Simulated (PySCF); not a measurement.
Gas-phase reaction: WF₆ + 3 Cl₂ = WCl₆ + 6 F

Method: PySCF energies plus ideal-gas RRHO corrections (1 bar). † marks an energy on the PBE0/def2-TZVP geometry and frequencies. Open shells (unrestricted): F (multiplicity 2); the rest are closed-shell singlets. Spin-orbit splitting is ignored; it lowers the true energy and changes the entropy of F. W: scalar-relativistic def2 core potential, no spin-orbit coupling.

PBE0/def2-SVP† gives ΔH°(298 K) = 1638 kJ.

What do r2SCAN/def2-TZVP†, LDA/def2-TZVP†, HF/def2-TZVP† give?

r2SCAN/def2-TZVP†: 1714 kJ; LDA/def2-TZVP†: 2206 kJ; HF/def2-TZVP†: 989 kJ. For scale, ΔH°(298 K) is 1638 kJ at this level, 1750 kJ at ωB97M-V/def2-TZVP†, and runs from 989 to 2206 kJ over the 17 levels computed.
